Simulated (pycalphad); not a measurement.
Source of the numbers: pycalphad with the COST 507 light-alloy database (1999); pressure 1 atm. These are 1990s assessments: newer ones move some temperatures and phases. Phase fractions are per mole of atoms.

Give the equilibrium state of Al-15.36Zn-0.65Sn (at.%) at 740 K.

fcc, fraction 0.956, with 13.8 Zn, 0.03 Sn at.%; liquid, fraction 0.044, with 48.9 Zn, 14.1 Sn at.%.

Give the equilibrium state of Al-15.36Zn-0.65Sn (at.%) at 460 K.

fcc, fraction 0.884, with 5.1 Zn, <0.01 Sn at.%; hcp (Zn), fraction 0.109, with 99.42 Zn, 0.04 Sn at.%; bct (Sn), fraction 0.007, with 0.58 Zn, 98.8 Sn at.%.
